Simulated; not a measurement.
**CsKNaSbF6: complex band structure**

A new crystal, CsKNaSbF6: structure, gap and complex bands. It is built by putting Na for part of the Cs in the Cs2KSbF6 structure of space group Fm-3m, with the volume rescaled by atomic radii. The parent structure comes from the Materials Project.

Calculated with an electronic-structure code; PBEsol DFT, plane waves, PAW files, in the first sound run; inputs show where later runs differ.

The structure was built from a prototype and need not be the compound's stable phase.

**1. Starting point**

It takes space group F-43m (No. 216, cubic). Conventional cell: a = 9.189 Å, b = 9.189 Å, c = 9.189 Å, α = 90.00°, β = 90.00°, γ = 90.00°. Nearest to K lie 6 F at 2.48 Å. Nearest to Cs lie 12 F at 3.25 Å. Nearest to Na lie 12 F at 3.25 Å. Sb has 6 F at 2.11 Å nearest. Nearest to F lie 1 Sb at 2.11 Å and 1 K at 2.48 Å and 2 Na at 3.25 Å and 2 Cs at 3.25 Å. It derives from Cs2KSbF6. Na for part of the Cs in the Cs2KSbF6 structure of space group Fm-3m. Farther neighbours and most contacts between anions are not listed.

**2. Cell and atoms at rest**

The substituted atoms don't fit the parent's cell, so cell and atoms relax together. A small smearing keeps the run stable in case the gap closes on the way.

Input file input.yaml:

```yaml
crystal:
  lattice:
    - [0.0, 4.5946090924, 4.5946090924]
    - [4.5946090924, 0.0, 4.5946090924]
    - [4.5946090924, 4.5946090924, 0.0]
  atoms:
    - { symbol: K, position: [0.5, 0.5, 0.5] }
    - { symbol: Cs, position: [0.75, 0.75, 0.75] }
    - { symbol: Na, position: [0.25, 0.25, 0.25] }
    - { symbol: Sb, position: [0.0, 0.0, 0.0] }
    - { symbol: F, position: [0.77033, 0.22967, 0.22967] }
    - { symbol: F, position: [0.22967, 0.22967, 0.77033] }
    - { symbol: F, position: [0.22967, 0.77033, 0.77033] }
    - { symbol: F, position: [0.22967, 0.77033, 0.22967] }
    - { symbol: F, position: [0.77033, 0.22967, 0.77033] }
    - { symbol: F, position: [0.77033, 0.77033, 0.22967] }
kpoints:
  mp_grid: { grid: [4, 4, 4] }
scf:
  occupations: { method: gaussian, width: 0.03 }
hamiltonian:
  xc: pbesol
output:
  forces: true
  stress: true
relax:
  f_tol: 0.02
  max_steps: 60
  cell: {}
```

Run with:

```bash
$ dft run input.yaml --threads 2 --pin off --max-ram 4096MiB --backend cpu --events-out ev --progress --plain --runs-dir out
```

Numbers of over 12 decimals in the logs are rounded to 6 here.

The log of the run:

```text
Engine: dft, aarch64-unknown-linux-gnu
Pseudopotentials: kind: paw
Pseudopotential: K, paw, valence charge 9, recommended cutoff 420 eV (normal), K.paw
Pseudopotential: Cs, paw, valence charge 9, recommended cutoff 420 eV (normal), Cs.paw
Pseudopotential: Na, paw, valence charge 9, recommended cutoff 420 eV (normal), Na.paw
Pseudopotential: Sb, paw, valence charge 15, recommended cutoff 420 eV (normal), Sb.paw
Pseudopotential: F, paw, valence charge 7, recommended cutoff 420 eV (normal), F.paw
Functional definition: PBEsol
  exchange = pbesol_x
  correlation = pbesol_c
Crystal: 10 atoms, lattice volume = 193.988 Å³
Basis set: ecut = 420 eV, 3767 PW (Γ), exchange–correlation on 90×90×90 points (8 copies of the dense FFT grid, shifted against one another)
Bands: 52, of which v1, the nominal top of the filled ones, is band 42 counted from 1 (41 counted from 0)
Symmetry: 24 space group operations
Space group: F-43m (ITA 216), of the structure as read, at distance tolerance 5.8e-5 Å
k-points: 8 of 64 (time reversal used)
Non-local potential: K, projectors of the file, l = 0: 3, l = 1: 2, l = 2: 2
Non-local potential: Cs, projectors of the file, l = 0: 3, l = 1: 2, l = 2: 2, l = 3: 2
Non-local potential: Na, projectors of the file, l = 0: 3, l = 1: 2, l = 2: 1
Non-local potential: Sb, projectors of the file, l = 0: 2, l = 1: 2, l = 2: 2, l = 3: 2
Non-local potential: F, projectors of the file, l = 0: 2, l = 1: 2, l = 2: 1
PAW form: soft (Blöchl's): semilocal exchange-correlation on the pseudo side does not see the compensation charge
PAW frozen core: K, regenerated for the run's functional, and the local potential with it (the file was generated under x = pbe(κ = 0.804, μ = 0.219515), c = pbe(β = 0.066725))
PAW frozen core: Cs, regenerated for the run's functional, and the local potential with it (the file was generated under x = pbe(κ = 0.804, μ = 0.219515), c = pbe(β = 0.066725))
PAW frozen core: Na, regenerated for the run's functional, and the local potential with it (the file was generated under x = pbe(κ = 0.804, μ = 0.219515), c = pbe(β = 0.066725))
PAW frozen core: Sb, regenerated for the run's functional, and the local potential with it (the file was generated under x = pbe(κ = 0.804, μ = 0.219515), c = pbe(β = 0.066725))
PAW frozen core: F, regenerated for the run's functional, and the local potential with it (the file was generated under x = pbe(κ = 0.804, μ = 0.219515), c = pbe(β = 0.066725))
PAW one-centre angular grid: K, 110 points (default); XC on 64 Gauss nodes
PAW one-centre angular grid: Cs, 194 points (default); XC on 64 Gauss nodes
PAW one-centre angular grid: Na, 110 points (default); XC on 64 Gauss nodes
PAW one-centre angular grid: Sb, 590 points (default); XC on 64 Gauss nodes
PAW one-centre angular grid: F, 110 points (default); XC on 64 Gauss nodes
Initial density: superposition of atomic densities (neutral atoms: chi_scale 0, normalization atom), corrected by the library's trained network
Initial wavefunctions: pseudopotential atomic-orbital guess
Functional: x = pbesol(κ = 0.804, μ = 0.123457), c = pbesol(β = 0.046)
SCF iter   1: F=—  HF=-19796.308525 eV  |F-HF|=—  |Δ(HF+E_count)|=         —  Δρ=1.11e-2  dr2=1.64e-1  ethr=1.77e-3  ⟨swp⟩=7.4  Hψ=1934  notcnv=0  defer=2
preconditioner: auto → Resta (q_TF=auto, 2.373 Å⁻¹)  ε∞=3.0  [insulator: Δε(μ)=2.577 eV  Ē_g=14.991 eV  σ=0.030 eV  W_gap=1.00  n_scr=58 (ndim 8)  ℏωp=21.3 eV  f_vac=0.186  D(μ)=0.00/eV (n_scr^D=0)  ε∞_Penn≈3.0]
SCF iter   2: F=—  HF=-19796.263852 eV  |F-HF|=—  |Δ(HF+E_count)|=   4.47e-2  Δρ=3.07e-3  dr2=9.74e-3  ethr=1.96e-4  ⟨swp⟩=2.1  Hψ=805  notcnv=0  defer=41
SCF iter   3: F=—  HF=-19796.261755 eV  |F-HF|=—  |Δ(HF+E_count)|=   2.10e-3  Δρ=8.16e-4  dr2=1.88e-3  ethr=1.16e-5  ⟨swp⟩=2.0  Hψ=625  notcnv=0  defer=41
SCF iter   4: F=—  HF=-19796.261682 eV  |F-HF|=—  |Δ(HF+E_count)|=   7.25e-5  Δρ=1.75e-4  dr2=1.54e-4  ethr=2.24e-6  ⟨swp⟩=2.5  Hψ=648  notcnv=0  defer=41
SCF iter   5: F=—  HF=-19796.261678 eV  |F-HF|=—  |Δ(HF+E_count)|=   4.25e-6  Δρ=4.87e-5  dr2=8.28e-6  ethr=1.84e-7  ⟨swp⟩=2.0  Hψ=599  notcnv=0  defer=41
SCF iter   6: F=—  HF=-19796.261810 eV  |F-HF|=—  |Δ(HF+E_count)|=   1.32e-4  Δρ=1.77e-5  dr2=6.95e-7  ethr=9.86e-9  ⟨swp⟩=2.0  Hψ=663  notcnv=0  defer=41
SCF iter   7: F=-19796.261810 eV  HF=-19796.261810 eV  |F-HF|=1.78e-9  |Δ(HF+E_count)|=   1.07e-7  Δρ=4.77e-6  dr2=4.91e-8  ethr=1.19e-10  ⟨swp⟩=4.5  Hψ=1470  notcnv=0
SCF 1 converged in 7 iterations: F = -19796.261810 eV  dr2 = 4.91e-8
  greatest PAW one-centre occupation: 0.999 electrons in one spin orbital (limit 2), on the Na atom at site 2 (counted from 0), in its partial waves of l = 0
relax step   1: F+E_penalty+E_count = -19796.26181026 eV  Δ(F+E_penalty+E_count) = +0.000e0 eV  max|allowed force component| = 9.351e-1 eV/Å  Δτ_max = 0.0000 Å  P = +4.012 GPa  Ω = 193.988 Å³  (7 SCF iters, dr2 threshold 1.00e-7 eV, accepted)
Crystal: 10 atoms, lattice volume = 203.206 Å³
Basis set: ecut = 420 eV, 3943 PW (Γ), exchange–correlation on 90×90×90 points (8 copies of the dense FFT grid, shifted against one another)
Initial density: handed on by an earlier stage of this run
Initial wavefunctions: those handed on with the density
iter 1 solved again at ethr=4.83e-5 eV; its pass at ethr=3.10e-3 eV (dr2=4.05e-2 eV) is discarded
SCF iter   1: F=—  HF=-19796.462511 eV  |F-HF|=—  |Δ(HF+E_count)|=         —  Δρ=5.62e-3  dr2=3.98e-2  ethr=4.83e-5  ⟨swp⟩=2.9  Hψ=2145  notcnv=0
preconditioner: auto → Resta (q_TF=auto, 2.355 Å⁻¹)  ε∞=2.8  [insulator: Δε(μ)=3.289 eV  Ē_g=16.084 eV  σ=0.030 eV  W_gap=1.00  n_scr=58 (ndim 8)  ℏωp=21.8 eV  f_vac=0.200  D(μ)=0.00/eV (n_scr^D=0)  ε∞_Penn≈2.8]
SCF iter   2: F=—  HF=-19796.449599 eV  |F-HF|=—  |Δ(HF+E_count)|=   1.29e-2  Δρ=3.08e-3  dr2=9.92e-3  ethr=4.74e-5  ⟨swp⟩=2.6  Hψ=715  notcnv=0
SCF iter   3: F=—  HF=-19796.446111 eV  |F-HF|=—  |Δ(HF+E_count)|=   3.49e-3  Δρ=1.20e-3  dr2=2.37e-3  ethr=1.18e-5  ⟨swp⟩=2.0  Hψ=671  notcnv=0
SCF iter   4: F=—  HF=-19796.445460 eV  |F-HF|=—  |Δ(HF+E_count)|=   6.52e-4  Δρ=2.79e-4  dr2=1.51e-4  ethr=2.82e-6  ⟨swp⟩=2.0  Hψ=639  notcnv=0
SCF iter   5: F=—  HF=-19796.445588 eV  |F-HF|=—  |Δ(HF+E_count)|=   1.29e-4  Δρ=8.32e-5  dr2=1.07e-5  ethr=1.80e-7  ⟨swp⟩=2.1  Hψ=664  notcnv=0
SCF iter   6: F=-19796.445596 eV  HF=-19796.445596 eV  |F-HF|=8.22e-7  |Δ(HF+E_count)|=   7.17e-6  Δρ=1.63e-5  dr2=5.66e-7  ethr=1.19e-9  ⟨swp⟩=3.1  Hψ=1592  notcnv=0
SCF 2 converged in 6 iterations: F = -19796.445596 eV  dr2 = 5.66e-7
relax step   2: F+E_penalty+E_count = -19796.44559641 eV  Δ(F+E_penalty+E_count) = -1.838e-1 eV  max|allowed force component| = 4.192e-2 eV/Å  Δτ_max = 0.0380 Å  P = -0.064 GPa  Ω = 203.206 Å³  energy of the carried Pulay correction = -2.259e-2 eV  (6 SCF iters, dr2 threshold 1.00e-6 eV, accepted)
Crystal: 10 atoms, lattice volume = 203.365 Å³
iter 1 solved again at ethr=1.19e-7 eV; its pass at ethr=3.10e-3 eV (dr2=9.99e-5 eV) is discarded
SCF iter   1: F=—  HF=-19796.445597 eV  |F-HF|=—  |Δ(HF+E_count)|=         —  Δρ=3.96e-4  dr2=1.10e-4  ethr=1.19e-7  ⟨swp⟩=2.0  Hψ=1544  notcnv=0
preconditioner: auto → Resta (q_TF=auto, 2.354 Å⁻¹)  ε∞=3.0  [insulator: Δε(μ)=3.201 eV  Ē_g=14.739 eV  σ=0.030 eV  W_gap=1.00  n_scr=58 (ndim 8)  ℏωp=20.8 eV  f_vac=0.197  D(μ)=0.00/eV (n_scr^D=0)  ε∞_Penn≈3.0]
SCF iter   2: F=—  HF=-19796.445569 eV  |F-HF|=—  |Δ(HF+E_count)|=   2.73e-5  Δρ=1.93e-4  dr2=1.96e-5  ethr=1.19e-7  ⟨swp⟩=2.0  Hψ=552  notcnv=0
SCF iter   3: F=—  HF=-19796.445572 eV  |F-HF|=—  |Δ(HF+E_count)|=   2.23e-6  Δρ=7.51e-5  dr2=3.85e-6  ethr=2.33e-8  ⟨swp⟩=2.0  Hψ=600  notcnv=0
SCF iter   4: F=—  HF=-19796.445571 eV  |F-HF|=—  |Δ(HF+E_count)|=   4.61e-7  Δρ=1.60e-5  dr2=2.49e-7  ethr=4.59e-9  ⟨swp⟩=2.0  Hψ=576  notcnv=0
SCF iter   5: F=-19796.445571 eV  HF=-19796.445571 eV  |F-HF|=1.14e-8  |Δ(HF+E_count)|=   1.02e-7  Δρ=2.21e-6  dr2=1.51e-8  ethr=1.31e-10  ⟨swp⟩=4.0  Hψ=1301  notcnv=0
SCF 3 converged in 5 iterations: F = -19796.445571 eV  dr2 = 1.51e-8
relax step   3: F+E_penalty+E_count = -19796.44557127 eV  Δ(F+E_penalty+E_count) = +2.515e-5 eV  max|allowed force component| = 1.654e-3 eV/Å  Δτ_max = 0.0030 Å  P = -0.016 GPa  Ω = 203.365 Å³  energy of the carried Pulay correction = -2.297e-2 eV  (5 SCF iters, dr2 threshold 1.10e-7 eV, accepted)
[...]
relax step   4: F+E_penalty+E_count = -19796.47680988 eV  Δ(F+E_penalty+E_count) = -3.124e-2 eV  max|allowed force component| = 7.533e-4 eV/Å  Δτ_max = 0.0000 Å  P = +0.281 GPa  Ω = 203.365 Å³  stress off target by 2.81e-1 GPa  SCF on the basis re-selected at this cell (its energy is not comparable with the rows above)  (7 SCF iters)
[...]
relax step   5: F+E_penalty+E_count = -19796.47482240 eV  Δ(F+E_penalty+E_count) = +1.987e-3 eV  max|allowed force component| = 2.933e-4 eV/Å  Δτ_max = 0.0028 Å  P = +0.051 GPa  Ω = 204.724 Å³  energy of the carried Pulay correction = -3.390e-3 eV  (5 SCF iters, dr2 threshold 1.97e-7 eV, accepted)
[...]
relax step   6: F+E_penalty+E_count = -19796.47411382 eV  Δ(F+E_penalty+E_count) = +7.086e-4 eV  max|allowed force component| = 5.485e-5 eV/Å  Δτ_max = 0.0006 Å  P = +0.001 GPa  Ω = 205.019 Å³  energy of the carried Pulay correction = -4.146e-3 eV  (6 SCF iters, dr2 threshold 6.38e-9 eV, accepted)
iter 1 solved again at ethr=5.32e-8 eV; its pass at ethr=3.10e-3 eV (dr2=4.47e-5 eV) is discarded
SCF iter   1: F=—  HF=-19796.477729 eV  |F-HF|=—  |Δ(HF+E_count)|=         —  Δρ=8.25e-5  dr2=1.37e-6  ethr=5.32e-8  ⟨swp⟩=3.4  Hψ=3156  notcnv=0
preconditioner: auto → Resta (q_TF=auto, 2.351 Å⁻¹)  ε∞=3.0  [insulator: Δε(μ)=3.202 eV  Ē_g=14.707 eV  σ=0.030 eV  W_gap=1.00  n_scr=58 (ndim 8)  ℏωp=20.7 eV  f_vac=0.201  D(μ)=0.00/eV (n_scr^D=0)  ε∞_Penn≈3.0]
SCF iter   2: F=—  HF=-19796.477765 eV  |F-HF|=—  |Δ(HF+E_count)|=   3.65e-5  Δρ=3.79e-5  dr2=4.22e-7  ethr=1.63e-9  ⟨swp⟩=2.0  Hψ=696  notcnv=0
SCF iter   3: F=—  HF=-19796.477811 eV  |F-HF|=—  |Δ(HF+E_count)|=   4.51e-5  Δρ=1.78e-5  dr2=5.06e-8  ethr=5.02e-10  ⟨swp⟩=2.0  Hψ=556  notcnv=0
SCF iter   4: F=—  HF=-19796.477822 eV  |F-HF|=—  |Δ(HF+E_count)|=   1.15e-5  Δρ=4.32e-7  dr2=5.02e-10  ethr=6.02e-11  ⟨swp⟩=2.0  Hψ=696  notcnv=0
SCF iter   5: F=-19796.477822 eV  HF=-19796.477822 eV  |F-HF|=2.55e-11  |Δ(HF+E_count)|=  5.86e-10  Δρ=1.10e-7  dr2=8.51e-11  ethr=1.00e-12  ⟨swp⟩=4.5  Hψ=1375  notcnv=0
SCF 7 converged in 5 iterations: F = -19796.477822 eV  dr2 = 8.51e-11
relax step   7: F+E_penalty+E_count = -19796.47782204 eV  Δ(F+E_penalty+E_count) = -3.708e-3 eV  max|allowed force component| = 4.876e-5 eV/Å  Δτ_max = 0.0000 Å  P = +0.017 GPa  Ω = 205.019 Å³  stress off target by 1.70e-2 GPa  SCF on the basis re-selected at this cell (its energy is not comparable with the rows above)  (5 SCF iters)
basis re-selected at this cell: Δ(F+E_penalty+E_count) = -3.708e-3 eV, ΔP = +0.016 GPa vs the last step (what re-selecting the basis moved, of the pressure what is left beyond the Pulay correction that the steps carried, after the strain that the cell walked since its last selection, with what the two solves' SCF thresholds leave and, on support functions, any second-order correction that the steps lacked; it is no m [...]
SCF converged after 5 iterations
Free energy (F): -19796.477822 eV
Harris-Foulkes:  -19796.477822 eV  (|F-HF|=2.55e-11)
Internal energy: -19796.477822 eV  (E = F + TS)
E sigma→0 (E₀):  -19796.477822 eV
Fermi energy:    5.232489 eV
--- Per-component energies (eV) ---
  E_band       = -849.301848
  E_kinetic    = 1961.017241
  E_local      = -8372.684821  (includes V_loc(G=0)·N_el)
  E_nonlocal   = 964.947996
  E_hartree    = 3308.207111
  E_xc         = -956.077145
  E_vxc        = -1047.046432  (∫ρ·V_xc dr)
  E_paw        = -11655.966482  (= ΣΔE_a)
  E_vpaw       = -971.962360  (= ΣTr[D̂ρ^β])
  E_aug_tail   = 0.012074  (compensation charges beyond the density's cutoff)
  E_ewald      = -5046.827047
  E_core_change = 0.893252  (= ΣΔE_core)
  E_smearing   = -0.000000  (= −TS)
  E_closure    = -0.000000  (closes the sum)
  Σ components = -19796.477822   (vs F -19796.477822, Δ=0.00e0)
--- Forces (eV/Å), atoms counted from 1 ---
  atom   1  K      0.00000000     0.00000000     0.00000000
  atom   2  Cs     0.00000000    -0.00000000    -0.00000000
  atom   3  Na     0.00000000    -0.00000000    -0.00000000
  atom   4  Sb     0.00000000    -0.00000000    -0.00000000
  atom   5  F     -0.00004876     0.00000000     0.00000000
  atom   6  F      0.00000000     0.00000000    -0.00004876
  atom   7  F      0.00004876     0.00000000     0.00000000
  atom   8  F      0.00000000    -0.00004876     0.00000000
  atom   9  F     -0.00000000     0.00004876     0.00000000
  atom  10  F     -0.00000000     0.00000000     0.00004876
  max |Σ_I F_I| component: 1.27e-18 eV/Å
--- Stress (GPa, compression-positive) ---
        0.017031      -0.000000      -0.000000
       -0.000000       0.017031       0.000000
       -0.000000       0.000000       0.017031
  P = ⅓ Tr σ = 0.0170 GPa (0.170 kbar)
--- Relaxed structure (5 steps of the walk, 5 accepted, 2 SCFs on fresh bases) ---
  F+E_penalty+E_count = -19796.47782204 eV   max|allowed force component| = 4.876e-5 eV/Å   (the final SCF, on the basis selected at the relaxed cell)
  cell:  # Å, volume = 205.0186 Å³
    - [0, 4.680092, 4.680092]
    - [4.680092, 0, 4.680092]
    - [4.680092, 4.680092, 0]
  atoms:
    - { symbol: K, position: [0.5, 0.5, 0.5] }
    - { symbol: Cs, position: [0.75, 0.75, 0.75] }
    - { symbol: Na, position: [0.25, 0.25, 0.25] }
    - { symbol: Sb, position: [-1.3804401161203224e-19, 0, 1.3332455822358714e-19] }
    - { symbol: F, position: [0.766888, 0.233112, 0.233112] }
    - { symbol: F, position: [0.233112, 0.233112, 0.766888] }
    - { symbol: F, position: [0.233112, 0.766888, 0.766888] }
    - { symbol: F, position: [0.233112, 0.766888, 0.233112] }
    - { symbol: F, position: [0.766888, 0.233112, 0.766888] }
    - { symbol: F, position: [0.766888, 0.766888, 0.233112] }
```

Wall time 22 s (2 threads of Arm Neoverse V1, shared host); peak memory 0.49 GiB; 43 s of CPU time.

The steps of the relaxation:

```csv
step,energy less that of the first step (eV),largest force component (eV/Å),pressure (GPa),volume (Å³)
1,0.0000,0.9351,4.01,193.99
2,-0.1838,0.0419,-0.06,203.21
3,-0.1838,0.0017,-0.02,203.36
4*,-0.2150,0.0008,0.28,203.36
5,-0.2130,0.0003,0.05,204.72
6,-0.2123,0.0001,0.00,205.02
7*,-0.2160,0.0000,0.02,205.02
```

Relaxation steps marked * repeat the geometry before them on a plane-wave basis chosen anew for their cell, so energy and pressure can jump there.

The run keeps the 24 symmetry operations that it works with, so distortions that break them were not tested.

```csv
"conventional cell, symmetrised",before,after,change
a (Å),9.189,9.360,+1.9 %
b (Å),9.189,9.360,+1.9 %
c (Å),9.189,9.360,+1.9 %
volume (Å³/atom),19.40,20.50,+5.7 %
```

The atoms that moved most (Å, as changes of fractional coordinates times the final cell):

```csv
atom,dx,dy,dz,length
F8,0.000,0.032,0.000,0.032
F5,0.032,0.000,0.000,0.032
F6,0.000,0.000,0.032,0.032
F7,-0.032,0.000,0.000,0.032
F10,0.000,0.000,-0.032,0.032
F9,0.000,-0.032,0.000,0.032
```

This step gave:

* free energy: -19796.4778 eV
* Fermi energy: 5.232 eV
* pressure: 0.01703 GPa

The largest force component on a free atom ends at 4.9e-5 eV/Å.

[end of part 1 of 3]

[Logs are printed without paths, hosts, clocks, repeated set-up lines and the standing remarks that a program may print on its own settings, such as how far it seeks lower states.]

[Hosts, paths, dates, database ids (printed as entryN), source tags and the programs' standing remarks are cut or masked in the printed files.]

[New means built here by substitution; the compound itself may be known and measured.]
